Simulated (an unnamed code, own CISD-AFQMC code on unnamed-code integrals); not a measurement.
H2OSi, SMILES `O=[SiH2]` (lower singlet) (charge 0, multiplicity 1). This singlet lies 2.76 eV below the relaxed triplet at the level composite: frozen-core CCSD(T) with HF/cc-pVQZ and the correlation energy extrapolated as X^-3 from cc-pVTZ and cc-pVQZ, plus phaseless AFQMC minus CCSD(T) in cc-pVTZ // B3LYP-D3(BJ)/def2-TZVP (unnamed code).

Cartesian coordinates (Å):
SMILES: O=[SiH2]
```xyz
4

O      1.4533    -0.5473     0.0601
Si     0.0324    -0.0122     0.0013
H     -1.1746    -0.8687    -0.0481
H     -0.3111     1.4281    -0.0134
```
Charge 0, multiplicity 1.

Frozen-core correlation energies in cc-pVTZ at a geometry from B3LYP-D3(BJ)/def2-TZVP, on an HF energy of -364.98083 Ha (<S^2> = 0.00). Wave-function levels are from the unnamed code, the walk from an own CISD-AFQMC code on the unnamed code integrals (time step 0.005/Ha, trial state from CCSD amplitudes, largest double 0.07).

```csv
level,correlation energy (mHa)
MP2,-362.0
CCSD,-372.2
CCSD(T),-388.0
```

Problem. What correlation energy does phaseless AFQMC give, and where does it lie among these levels?

Solution. -389.5 ± 0.4 mHa (one standard error). AFQMC minus each level: MP2 -27.5 mHa, CCSD -17.4 mHa, CCSD(T) -1.5 mHa.
